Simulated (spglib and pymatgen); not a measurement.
Space group Immm (No. 71); a = 3.7985 Å, b = 5.7170 Å, c = 10.8450 Å, α = β = γ = 90.00°

```csv
atom,site,symmetry,x,y,z
Ba,2a,mmm,0.0000,0.0000,0.0000
Yb,4j,mm2,0.0000,0.5000,0.2076
Ni,2c,mmm,0.0000,0.0000,0.5000
O,2d,mmm,0.0000,0.5000,0.0000
O,8l,m..,0.0000,0.2281,0.3655
```

The cell is strained by +3 % along [010]; perpendicular directions and fractional coordinates are kept.

### Question
What space group results, and how do the sites split?

### Answer
Orthorhombic, point group mmm (order 8, from 8), Pearson symbol oI18. (No energy is implied.) Sites in one of the equivalent settings:

Space group Immm (No. 71); a = 3.7985 Å, b = 5.8885 Å, c = 10.8450 Å, α = 90.00°, β = 90.00°, γ = 90.00°

```tsv
atom	site	symmetry	x	y	z
Ba	2a	mmm	0.0000	0.0000	0.0000
Yb	4j	mm2	0.0000	0.5000	0.2076
Ni	2c	mmm	0.0000	0.0000	0.5000
O	2d	mmm	0.0000	0.5000	0.0000
O	8l	m..	0.0000	0.2281	0.3655
```

Coordinates from mp-18752 of the Materials Project (computed, not measured). (spglib and pymatgen; tolerance 0.01 Å.)
